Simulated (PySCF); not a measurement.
Gas-phase reaction: SiH4 + HCl = SiH2Cl + 3 H

Computed with PySCF and rigid-rotor harmonic-oscillator thermochemistry at 1 bar. † marks an energy on the PBE0/def2-TZVP geometry and frequencies. Open shells (unrestricted): SiH2Cl (multiplicity 2), H (multiplicity 2); the rest are closed-shell singlets. SiH2Cl: computed as isolated molecules; such fragments, hydroxides, amides, oligomers or adducts are transient or little studied in the gas.

ωB97M-V/def2-TZVP† gives ΔH°(298 K) = 738 kJ.

What do ωB97X-V/def2-TZVP†, PBE0/def2-QZVP†, LDA/def2-TZVP† give?

ωB97X-V/def2-TZVP†: 736 kJ; PBE0/def2-QZVP†: 706 kJ; LDA/def2-TZVP†: 774 kJ. For scale, ΔH°(298 K) is 738 kJ at this level, 736 kJ at ωB97X-V/def2-TZVP†, and runs from 547 to 887 kJ over the 20 levels computed.
